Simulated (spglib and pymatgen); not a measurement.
**Ba₂CePtO₆: a form to analyse**

Space group Fm-3m (No. 225); a = 8.5135 Å, b = 8.5135 Å, c = 8.5135 Å, α = 90.00°, β = 90.00°, γ = 90.00°

```csv
atom,site,symmetry,x,y,z
Ba,8c,-43m,0.2500,0.2500,0.2500
Ce,4b,m-3m,0.5000,0.5000,0.5000
Pt,4a,m-3m,0.0000,0.0000,0.0000
O,24e,4m.m,0.0000,0.0000,0.2395
```

**Question.** List the spots of the zero-order Laue zone for the beam along [101].

**Answer.** one of each Friedel pair, out to 0.70 1/Å (kinematic intensities, thin crystal, no double diffraction; above 0.5 % of the strongest):

```json
[
 {"hkl": "020", "g (1/Å)": "0.235", "d (Å)": "4.257", "I (%)": "0.5"},
 {"hkl": "2 0 -2", "g (1/Å)": "0.332", "d (Å)": "3.010", "I (%)": "83"},
 {"hkl": "2 2 -2", "g (1/Å)": "0.407", "d (Å)": "2.458", "I (%)": "6.3"},
 {"hkl": "2 -2 -2", "g (1/Å)": "0.407", "d (Å)": "2.458", "I (%)": "6.3"},
 {"hkl": "040", "g (1/Å)": "0.470", "d (Å)": "2.128", "I (%)": "100"},
 {"hkl": "2 4 -2", "g (1/Å)": "0.575", "d (Å)": "1.738", "I (%)": "31"},
 {"hkl": "2 -4 -2", "g (1/Å)": "0.575", "d (Å)": "1.738", "I (%)": "31"},
 {"hkl": "4 0 -4", "g (1/Å)": "0.664", "d (Å)": "1.505", "I (%)": "51"},
 {"hkl": "4 2 -4", "g (1/Å)": "0.705", "d (Å)": "1.419", "I (%)": "0.5"},
 {"hkl": "4 -2 -4", "g (1/Å)": "0.705", "d (Å)": "1.419", "I (%)": "0.5"},
 {"hkl": "060", "g (1/Å)": "0.705", "d (Å)": "1.419", "I (%)": "0.7"}
]
```

Coordinates from mp-21879 of the Materials Project (computed, not measured). By spglib and pymatgen, symprec 0.01 Å.
